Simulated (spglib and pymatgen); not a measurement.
Film: Er2Mg3Ru, P4/mmm (No. 123), a = b = 3.3583 Å, c = 12.4968 Å, α = β = γ = 90.00°.

Substrate: Ge, Fd-3m, origin choice 1 (No. 227), a = b = c = 5.6749 Å, α = β = γ = 90.00°; face (110).

Task: Find a small coincidence cell for low-index faces of Er2Mg3Ru on Ge (110), and its misfit.

Result: Several could match; the one computed here: lattice matching after Zur and McGill, cells up to 250 Å², about 3 % in length and 1 % in angle, strain as put on the film; geometry alone, chemistry at the interface ignored.

```csv
film face,film meshes,substrate meshes,area (Å²),side 1 (Å),side 2 (Å),angle (°),strain 1 (%),strain 2 (%)
(001),20,10,227.7,13.31,17.49,78.0,-0.9,+2.1
(100),none,–,–,–,–,–,–,–
(110),none,–,–,–,–,–,–,–
(101),none,–,–,–,–,–,–,–
```

Ge: Coordinates from mp-32 of the Materials Project (computed, not measured).

Structure: Materials Project mp-1018684, relaxed with DFT. Analysis: spglib and pymatgen, 0.01 Å.
